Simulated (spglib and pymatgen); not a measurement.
**LaCuPd: one structure**

The cell below is in an arbitrary setting: basis, origin, orientation and order of atoms are not standard.

```
CELL_PARAMETERS angstrom
      7.41852     0.00000    -4.03038
     -3.70926     6.42463     4.03038
     -3.70926    -6.42463     4.03038
ATOMIC_POSITIONS crystal
  Cu 0.32581 0.13089 0.84652
  Cu 0.32581 0.37481 0.60260
  Cu 0.05757 0.61873 0.09044
  La 0.26967 0.47478 0.94649
  La 0.46976 0.27484 0.34652
  La 0.46976 0.87481 0.74655
  Pd 0.56973 0.04148 0.17985
  Pd 0.06973 0.87481 0.34652
  Pd 0.56973 0.70814 0.51318
```

### Question
Reduce this cell to its standard setting and name the space group.

### Answer
Hexagonal, point group -6m2, Pearson symbol hP9; the primitive cell holds 9 atoms. Sites, in one of the equivalent choices of origin:

Space group P-62m (No. 189); a = b = 7.4185 Å, c = 4.0304 Å, α = β = 90.00°, γ = 120.00°

```csv
atom,site,symmetry,x,y,z
La,3f,m2m,0.0000,0.6000,0.0000
Cu,3g,m2m,0.7561,0.7561,0.5000
Pd,2d,-6..,0.3333,0.6667,0.5000
Pd,1a,-62m,0.0000,0.0000,0.0000
```

Structure: Materials Project mp-1205789, relaxed with DFT. Analysis: spglib and pymatgen, 0.01 Å.
